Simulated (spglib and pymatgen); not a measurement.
## CoH in Fm-3m

Space group Fm-3m (No. 225); a = b = c = 3.686 Å, α = β = γ = 90.00°

```
atom  site  symmetry       x       y       z
----  ----  --------  ------  ------  ------
Co      4a      m-3m  0.0000  0.0000  0.0000
H       4b      m-3m  0.5000  0.5000  0.5000
```

All H atoms are moved by 0.15 Å along [010], the rest is kept.

### Question
Which space group has the crystal after this change?

### Answer
Tetragonal, point group 4mm (order 8, from 48), Pearson symbol tI4. (No energy is implied.) Sites in one of the equivalent settings:

Space group I4mm (No. 107); a = 2.606 Å, b = 2.606 Å, c = 3.686 Å, α = 90.00°, β = 90.00°, γ = 90.00°

| atom | site | symmetry | x | y | z |
|---|---|---|---|---|---|
| Co | 2a | 4mm | 0.0000 | 0.0000 | 0.0000 |
| H | 2a | 4mm | 0.0000 | 0.0000 | 0.5407 |

Coordinates from mp-1206874 of the Materials Project (computed, not measured). Analysis: spglib and pymatgen, 0.01 Å.
